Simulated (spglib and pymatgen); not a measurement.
```cif
data_Cl4Ga16La12
_chemical_formula_sum 'La12 Ga16 Cl4'
_space_group_name_H-M_alt 'I4/mcm'
_space_group_IT_number 140
_space_group_name_Hall '-I 4 2c'
_cell_length_a 8.19189
_cell_length_b 8.19189
_cell_length_c 11.41040
_cell_angle_alpha 90.000
_cell_angle_beta 90.000
_cell_angle_gamma 90.000
loop_
_atom_site_label
_atom_site_type_symbol
_atom_site_symmetry_multiplicity
_atom_site_Wyckoff_symbol
_atom_site_fract_x
_atom_site_fract_y
_atom_site_fract_z
_atom_site_occupancy
La1 La 8 h 0.16059 0.33941 0.00000 1
La2 La 4 a 0.00000 0.00000 0.25000 1
Ga1 Ga 16 l 0.35750 0.14250 0.19984 1
Cl1 Cl 4 c 0.00000 0.00000 0.00000 1
```

Question: How many optical modes are there at Γ, of which symmetry, and which show in IR and Raman spectra?

Answer: Point group 4/mmm, 16 atoms in the primitive cell, 48 modes. Γ = 3A1g + 3A2g + 2B1g + 3B2g + 5Eg + 2A1u + 5A2u + 3B1u + B2u + 8Eu. Acoustic: A2u + Eu. IR active: 4A2u + 7Eu. Raman active: 3A1g + 2B1g + 3B2g + 5Eg. Silent: 3A2g + 2A1u + 3B1u + B2u. (Labels as in phonopy's character tables, standard setting.)

Question: Which tensor components does the point group allow?

Answer: 
| Quantity | Value |
|---|---|
| Point group | 4/mmm |
| Centre of inversion | yes |
| Chiral (Sohncke) group | no |
| Spontaneous polarisation | forbidden |
| Dielectric tensor | 2 independent; non-zero ε11, ε22, ε33 |
| Piezoelectric tensor | all zero |
| Elastic tensor | 6 independent; non-zero C11, C12, C13, C22, C23, C33, C44, C55, C66 |

(Cartesian frame: a along x, b in the xy plane; Voigt indices.)

Coordinates from mp-631194 of the Materials Project (computed, not measured). (spglib and pymatgen; tolerance 0.01 Å.)
